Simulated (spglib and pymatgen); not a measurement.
Film: Lu6MnSb2, P-62m (No. 189), a = b = 7.9224 Å, c = 4.2474 Å, α = β = 90.00°, γ = 120.00°.

Substrate: MgO, Fm-3m (No. 225), a = b = c = 4.1940 Å, α = β = γ = 90.00°; face (001).

How well do low-index faces of Lu6MnSb2 match MgO (001)? Give a small common cell within about 3 % in length and 1 % in angle.

Several could match; the one computed here: lattice matching after Zur and McGill, cells up to 250 Å², about 3 % in length and 1 % in angle, strain as put on the film; geometry alone, chemistry at the interface ignored.

```tsv
film face	film meshes	substrate meshes	area (Å²)	side 1 (Å)	side 2 (Å)	angle (°)	strain 1 (%)	strain 2 (%)
(001)	none	–	–	–	–	–	–	–
(100)	6	22	193.5	4.19	46.13	90.0	-1.3	-2.9
(110)	3	20	175.9	4.19	41.94	90.0	-1.3	+1.9
(101)	none	–	–	–	–	–	–	–
```

MgO: Coordinates from mp-1265 of the Materials Project (computed, not measured).

The structure is the DFT-relaxed one (GGA, GGA+U or r2SCAN) of Materials Project entry mp-1206042. Analysis: spglib and pymatgen, 0.01 Å.
